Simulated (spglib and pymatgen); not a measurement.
```cif
data_Cl2O18Re2S4
_chemical_formula_sum 'Re2 S4 Cl2 O18'
_space_group_name_H-M_alt 'P-1'
_space_group_IT_number 2
_space_group_name_Hall '-P 1'
_cell_length_a 7.27678
_cell_length_b 7.92311
_cell_length_c 8.28317
_cell_angle_alpha 89.987
_cell_angle_beta 79.330
_cell_angle_gamma 67.803
loop_
_atom_site_label
_atom_site_type_symbol
_atom_site_symmetry_multiplicity
_atom_site_Wyckoff_symbol
_atom_site_fract_x
_atom_site_fract_y
_atom_site_fract_z
_atom_site_occupancy
Re1 Re 2 i 0.23240 0.30260 0.69770 1
S1 S 2 i 0.08990 0.26540 0.12390 1
S2 S 2 i 0.65920 0.34920 0.22030 1
Cl1 Cl 2 i 0.00010 0.18440 0.68460 1
O1 O 2 i 0.44780 0.11050 0.64860 1
O2 O 2 i 0.22200 0.40760 0.51780 1
O3 O 2 i 0.16550 0.14390 0.24430 1
O4 O 2 i 0.21490 0.21490 0.95660 1
O5 O 2 i 0.03090 0.46290 0.17090 1
O6 O 2 i 0.87880 0.25010 0.09000 1
O7 O 2 i 0.51960 0.31710 0.13720 1
O8 O 2 i 0.68490 0.29110 0.38100 1
O9 O 2 i 0.62910 0.55470 0.21080 1
```

Compute the powder pattern for Mo Kα radiation (λ = 0.71073 Å).

Simulated powder pattern, Mo Kα, λ = 0.71073 Å (kinematic, ideal powder, no thermal factors, no anomalous dispersion; the 30 strongest lines at most, above 1 %, up to 2θ = 45°):

| 2θ (°) | d (Å) | I/Imax (%) | hkl |
|---|---|---|---|
| 5.57 | 7.314 | 33 | (010) |
| 6.17 | 6.602 | 10 | (100) |
| 6.53 | 6.236 | 66 | (110) |
| 7.14 | 5.710 | 100 | (101) |
| 7.21 | 5.653 | 20 | (0 -1 1) |
| 7.78 | 5.237 | 19 | (011) |
| 8.70 | 4.683 | 46 | (-1 0 1) |
| 8.72 | 4.674 | 13 | (1 1 -1) |
| 9.78 | 4.168 | 35 | (1 -1 0) |
| 10.05 | 4.058 | 39 | (002) |
| 10.21 | 3.994 | 21 | (1 -1 1) |
| 10.69 | 3.814 | 13 | (102) |
| 11.11 | 3.670 | 43 | (0 -1 2) |
| 11.15 | 3.657 | 39 | (020) |
| 11.45 | 3.563 | 31 | (121) |
| 11.64 | 3.503 | 18 | (211) |
| 11.86 | 3.438 | 12 | (012) |
| 12.36 | 3.301 | 11 | (200) |
| 13.09 | 3.118 | 17 | (220) |
| 14.60 | 2.797 | 12 | (2 2 -1) |
| 15.19 | 2.688 | 16 | (-1 1 2) |
| 15.41 | 2.651 | 9.7 | (2 -1 0) |
| 15.50 | 2.635 | 11 | (222) |
| 16.55 | 2.469 | 16 | (1 -1 3)+(2 1 -2) |
| 16.97 | 2.408 | 9.9 | (231) |
| 17.10 | 2.390 | 9.7 | (-2 1 1) |
| 17.52 | 2.333 | 29 | (321)+(203) |
| 18.10 | 2.259 | 10.0 | (0 -2 3) |
| 20.52 | 1.995 | 9.4 | (0 -1 4) |
| 23.56 | 1.741 | 12 | (-1 3 2)+(1 -3 3) |

Coordinates from mp-1193300 of the Materials Project (computed, not measured). Worked out with spglib and pymatgen to 0.01 Å.
